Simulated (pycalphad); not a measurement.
Computed with pycalphad from the COST 507 light-alloy database (1999), at 1 atm. The database dates from 1999; later assessments differ in places, in temperatures and in the compounds included. Diffusion is slow at the low end, where real alloys seldom reach equilibrium.

Molar enthalpy of Ti-0.0959Al (wt.%) in equilibrium (SER reference):

| T (K) | H (kJ/mol) | phases |
|---|---|---|
| 2100 | 77.15 | LIQUID |
| 2025 | 73.68 | LIQUID |
| 1950 | 70.21 | LIQUID |
| 1875 | 53.17 | BCC_A2 |
| 1800 | 50.45 | BCC_A2 |
| 1725 | 47.82 | BCC_A2 |
| 1650 | 45.26 | BCC_A2 |
| 1575 | 42.77 | BCC_A2 |
| 1500 | 40.35 | BCC_A2 |
| 1425 | 37.98 | BCC_A2 |
| 1350 | 35.67 | BCC_A2 |
| 1275 | 33.40 | BCC_A2 |
| 1200 | 31.17 | BCC_A2 |
| 1125 | 24.64 | HCP_A3 |
| 1050 | 22.11 | HCP_A3 |
| 975 | 19.64 | HCP_A3 |
| 900 | 17.22 | HCP_A3 |
| 825 | 14.85 | HCP_A3 |
| 750 | 12.54 | HCP_A3 |
| 675 | 10.27 | HCP_A3 |
| 600 | 8.06 | HCP_A3 |
| 525 | 5.91 | HCP_A3 |

Cooling from 1950 K to 1875 K, across the freezing range, releases 17.0 kJ/mol, or 356 J/g. The slope is 46 J/(mol K) in the liquid and 36 J/(mol K) just below the solidus, where it includes any heat of precipitation. Liquidus 1942 K, solidus 1941 K. Changes were sought between steps of 75 K, so a narrower field can be missed.

BCC_A2 is bcc; HCP_A3 is hcp.
